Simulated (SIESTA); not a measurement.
Converging the SCF threshold: NaCl (I4mm, 2 atoms in the cell)

```
NaCl
1.0
    0.00000     2.82846     2.82846
    2.82846     0.00000     2.82846
    2.82846     2.82846     0.00000
Na Cl
1 1
Direct
  0.00884   0.00884   0.99116
  0.50000   0.50000   0.50000
```

Method of the run: GGA PBE, numerical atomic orbitals TZP, PseudoDojo PBE standard norm-conserving potentials (rewritten from UPF to PSML) (SIESTA 5.4.2).

Base settings: XC.functional = GGA; XC.authors = PBE; potentials = PseudoDojo PBE standard; PAO.BasisSize = TZP; PAO.EnergyShift = 0.01 Ry; MeshCutoff = 350 Ry; kgrid.MonkhorstPack = 8 8 8; OccupationFunction = FD; ElectronicTemperature = 10 meV; MaxSCFIterations = 150.

In this ladder: SCF.DM.Tolerance = default; SCF.DM.Converge = false; SCF.H.Converge = false; SCF.FreeE.Converge = true.

The mesh stays at the base's, so the ladder's end is converged at best in this setting alone.

Only quantities that move along the ladder and can be compared are tabulated.

The starting cell has typed, rounded lattice constants, without a prior relaxation at this level. Its lattice was rescaled by up to half a per cent. One atom was moved a little off its site on purpose. Values carry the incompleteness of an atom-centred basis.

```tsv
SCF.FreeE.Tolerance	free energy less the last step's (meV/atom)	pressure (GPa)	gap on the mesh (eV)
1.0E-01 eV	13.44	0.20	5.180
1.0E-02 eV	0.07	0.10	5.071
1.0E-03 eV	0.01	0.09	5.087
1.0E-04 eV	0.00	0.09	5.092
1.0E-05 eV	0.00	0.09	5.092
1.0E-06 eV	0.00	0.10	5.100
1.0E-07 eV	0.00	0.10	5.100
1.0E-08 eV	0.00	0.10	5.100
1.0E-10 eV	0.00	0.10	5.100
1.0E-12 eV	0.00	0.10	5.100
```

Coarsest SCF.FreeE.Tolerance that holds the gap on the mesh within 0.01 eV of the last step, with all finer ones: 1.0E-04 eV; the step before is off by 0.013 eV.

Coarsest SCF.FreeE.Tolerance that holds the free energy within 5 meV/atom of the last step, with all finer ones: 1.0E-02 eV; the step before is off by 13 meV/atom.

Coarsest SCF.FreeE.Tolerance that holds the pressure within 0.05 GPa of the last step, with all finer ones: 1.0E-02 eV; the step before is off by 0.09 GPa.
